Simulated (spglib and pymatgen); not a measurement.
Space group Immm (No. 71); a = 4.5592 Å, b = 6.1879 Å, c = 17.8445 Å, α = 90.00°, β = 90.00°, γ = 90.00°

```
atom  site  symmetry       x       y       z
----  ----  --------  ------  ------  ------
Cs      4j       mm2  0.0000  0.5000  0.1411
B       4j       mm2  0.5000  0.0000  0.0675
S       4j       mm2  0.5000  0.0000  0.1647
S       4h       m2m  0.5000  0.2299  0.0000
```

Q: Expand the sites to the full conventional cell.

A: 16 atoms, in fractional coordinates:

| atom | x | y | z |
|---|---|---|---|
| Cs | 0.0000 | 0.5000 | 0.1411 |
| Cs | 0.0000 | 0.5000 | 0.8589 |
| Cs | 0.5000 | 0.0000 | 0.3589 |
| Cs | 0.5000 | 0.0000 | 0.6411 |
| B | 0.0000 | 0.5000 | 0.4325 |
| B | 0.0000 | 0.5000 | 0.5675 |
| B | 0.5000 | 0.0000 | 0.0675 |
| B | 0.5000 | 0.0000 | 0.9325 |
| S | 0.0000 | 0.5000 | 0.3353 |
| S | 0.0000 | 0.5000 | 0.6647 |
| S | 0.5000 | 0.0000 | 0.1647 |
| S | 0.5000 | 0.0000 | 0.8353 |
| S | 0.0000 | 0.2701 | 0.5000 |
| S | 0.0000 | 0.7299 | 0.5000 |
| S | 0.5000 | 0.2299 | 0.0000 |
| S | 0.5000 | 0.7701 | 0.0000 |

The structure is the DFT-relaxed one (GGA, GGA+U or r2SCAN) of Materials Project entry mp-1228848. Worked out with spglib and pymatgen to 0.01 Å.
